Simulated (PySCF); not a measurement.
Gas-phase reaction: Si + SiH4 + 2 NH3 = 2 H3SiNH2

Energies from PySCF (xtb for GFN2), thermal terms from the rigid-rotor harmonic-oscillator model, ideal gas at 1 bar. † marks an energy on the PBE0/def2-TZVP geometry and frequencies; other levels use their own. CCSD(T) freezes the core. 6-31G* has spherical d functions here. Open shells (unrestricted): Si (multiplicity 3, electronic degeneracy 9); the rest are closed-shell singlets. GFN2 has no spin-polarisation term. Spin-orbit splitting is ignored; it lowers the true energy and changes the entropy of Si. B3LYP is the form with VWN-RPA correlation. H3SiNH2: computed as isolated molecules; such fragments, hydroxides, amides, oligomers or adducts are transient or little studied in the gas. CCSD(T) isn't extrapolated to the basis-set limit; its ΔH°(298 K) is -437.0 kJ in def2-SVP and -471.1 kJ in def2-TZVPP. The harmonic model lacks anharmonicity and excited electronic states, which grow with temperature; levels with a mode under 35 cm⁻¹ are left out. Internal rotation in H3SiNH2 is treated as a harmonic vibration of one conformer, which makes the entropy rough.

```json
[
 {"level": "B3LYP/def2-TZVP†", "ΔE electronic, kJ": "-466", "ΔH°(298 K), kJ": "-474", "ΔS°(298 K), J/K": "-230", "ΔG°(1400 K), kJ": "-168"},
 {"level": "BLYP/def2-TZVP†", "ΔE electronic, kJ": "-446", "ΔH°(298 K), kJ": "-454", "ΔS°(298 K), J/K": "-230", "ΔG°(1400 K), kJ": "-148"},
 {"level": "CCSD(T)/def2-TZVPP†", "ΔE electronic, kJ": "-463", "ΔH°(298 K), kJ": "-471", "ΔS°(298 K), J/K": "-230", "ΔG°(1400 K), kJ": "-165"},
 {"level": "GFN2-xTB", "ΔE electronic, kJ": "-624", "ΔH°(298 K), kJ": "-634", "ΔS°(298 K), J/K": "-233", "ΔG°(1400 K), kJ": "-326"},
 {"level": "HF/6-31G*", "ΔE electronic, kJ": "-373", "ΔH°(298 K), kJ": "-382", "ΔS°(298 K), J/K": "-231", "ΔG°(1400 K), kJ": "-73"},
 {"level": "M06-2X/def2-TZVP†", "ΔE electronic, kJ": "-503", "ΔH°(298 K), kJ": "-511", "ΔS°(298 K), J/K": "-230", "ΔG°(1400 K), kJ": "-205"},
 {"level": "PBE/def2-SVP", "ΔE electronic, kJ": "-472", "ΔH°(298 K), kJ": "-480", "ΔS°(298 K), J/K": "-233", "ΔG°(1400 K), kJ": "-169"},
 {"level": "PBE0/def2-SVP†", "ΔE electronic, kJ": "-474", "ΔH°(298 K), kJ": "-482", "ΔS°(298 K), J/K": "-230", "ΔG°(1400 K), kJ": "-176"},
 {"level": "PBE0/def2-TZVP", "ΔE electronic, kJ": "-477", "ΔH°(298 K), kJ": "-485", "ΔS°(298 K), J/K": "-230", "ΔG°(1400 K), kJ": "-180"},
 {"level": "r2SCAN/def2-TZVP†", "ΔE electronic, kJ": "-494", "ΔH°(298 K), kJ": "-502", "ΔS°(298 K), J/K": "-230", "ΔG°(1400 K), kJ": "-196"},
 {"level": "LDA/def2-TZVP†", "ΔE electronic, kJ": "-550", "ΔH°(298 K), kJ": "-558", "ΔS°(298 K), J/K": "-230", "ΔG°(1400 K), kJ": "-252"}
]
```
ΔH° is lowest at GFN2-xTB and highest at HF/6-31G*. No reference value is set beside these.
